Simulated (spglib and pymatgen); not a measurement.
DyNiAs: hexagonal, a = 4.0045 Å, b = 4.0045 Å, c = 3.9032 Å, α = 90.00°, β = 90.00°, γ = 120.00°.

Task: Compute d for (3 3 -1) and (031) and their interplanar angle.

Result: d(3 3 -1) = 0.658 Å, d(031) = 1.108 Å, angle between normals 39.6°; both lie in the zone [2 -1 3].

Task: Compute d for (-1 3 -1) and (-1 3 1) and their interplanar angle.

Result: d(-1 3 -1) = 1.243 Å, d(-1 3 1) = 1.243 Å, angle between normals 37.1°; both lie in the zone [310].

Task: Compute d for (3 -1 -2) and (3 3 -2) and their interplanar angle.

Result: d(3 -1 -2) = 1.088 Å, d(3 3 -2) = 0.632 Å, angle between normals 46.0°; both lie in the zone [203].

Structure: Materials Project mp-1206668, relaxed with DFT. Worked out with spglib and pymatgen to 0.01 Å.
